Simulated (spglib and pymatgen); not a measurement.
The cell below is in an arbitrary setting: basis, origin, orientation and order of atoms are not standard.

```xyz
28
Lattice="4.4207 3.0219 -11.7068 5.5390 16.0134 -7.9310 4.1862 -2.1540 6.1716" Properties=species:S:1:pos:R:3 pbc="T T T"
Br     8.7243    14.8861   -16.2984
Br     8.0977    10.9087    -5.0282
Br    10.9910    16.3922   -12.4288
Br     5.9056     6.8744   -12.3013
Br     7.6539     6.9282    -3.7054
Br     3.7766     0.2442    -0.9378
Br     4.1110     5.3554    -9.1437
Br     6.2880     3.1608     0.7876
Br     8.2707     8.3905    -8.4949
Br     1.6580     1.3344    -4.0613
Br     7.1678    14.6066    -5.5772
Br     6.1786     4.2915    -6.0955
Br     5.9791    11.9988    -8.1516
Br    10.0653     9.9095   -11.6525
Br     7.9977    10.9734   -14.7007
Br     8.1269    13.6498   -11.4432
Cs     6.4347    10.4017   -11.4290
Cs     3.2596     2.3541    -7.2027
Cs     9.7483    12.4155    -8.0924
Cs     6.4961     9.8890    -1.8867
Cs     7.7417     4.8633    -9.3672
Cs     4.6476     4.1737    -2.6276
Cs     5.1081     8.0693    -6.4618
Cs     9.7326    13.6869    -2.7565
Zn    10.2503     8.3064    -9.8670
Zn     6.3325    12.3525    -5.7974
Zn     8.1123     4.8045    -4.7576
Zn     8.9622    15.9039   -11.2230
```

Q: Reduce this cell to its standard setting and name the space group.

A: Orthorhombic, point group mmm, Pearson symbol oP28; the primitive cell holds 28 atoms. Sites, in one of the equivalent choices of origin:

Space group Pnma (No. 62); a = 10.2698 Å, b = 7.7623 Å, c = 13.5752 Å, α = β = γ = 90.00°

```csv
atom,site,symmetry,x,y,z
Cs,4c,.m.,0.1354,0.2500,0.0994
Cs,4c,.m.,0.0236,0.7500,0.3299
Zn,4c,.m.,0.2357,0.2500,0.4224
Br,4c,.m.,0.0029,0.2500,0.4004
Br,4c,.m.,0.1891,0.7500,0.0909
Br,8d,1,0.1725,0.0030,0.8471
```

Coordinates from mp-1193173 of the Materials Project (computed, not measured). Analysis: spglib and pymatgen, 0.01 Å.
